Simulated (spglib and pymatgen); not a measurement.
An unreduced description of a crystal follows.

```
VAs2
1.0
   -3.73222    -3.28647     6.47566
    5.30788     0.00000     6.47566
   -3.73222     0.00000     6.47566
As V
8 4
Direct
  0.93858   0.76847   0.57071
  0.93858   0.57665   0.97159
  0.93858   0.02498   0.88390
  0.43858   0.26847   0.57071
  0.43858   0.07665   0.97159
  0.93858   0.32014   0.65840
  0.43858   0.52498   0.88390
  0.43858   0.82014   0.65840
  0.93858   0.32719   0.31112
  0.43858   0.51793   0.23118
  0.43858   0.82719   0.31112
  0.93858   0.01793   0.23118
```

Problem. Reduce this cell to its standard setting and name the space group.

Solution. Monoclinic, point group 2/m, Pearson symbol mS12; the primitive cell holds 6 atoms. Sites, in one of the equivalent choices of origin:

Space group C2/m (No. 12); a = 9.040 Å, b = 3.286 Å, c = 7.474 Å, α = γ = 90.00°, β = 119.96°

```csv
atom,site,symmetry,x,y,z
V,4i,m,0.1546,0.0000,0.1946
As,4i,m,0.4041,0.0000,0.1045
As,4i,m,0.1476,0.0000,0.5348
```

Coordinates from mp-1072660 of the Materials Project (computed, not measured). By spglib and pymatgen, symprec 0.01 Å.
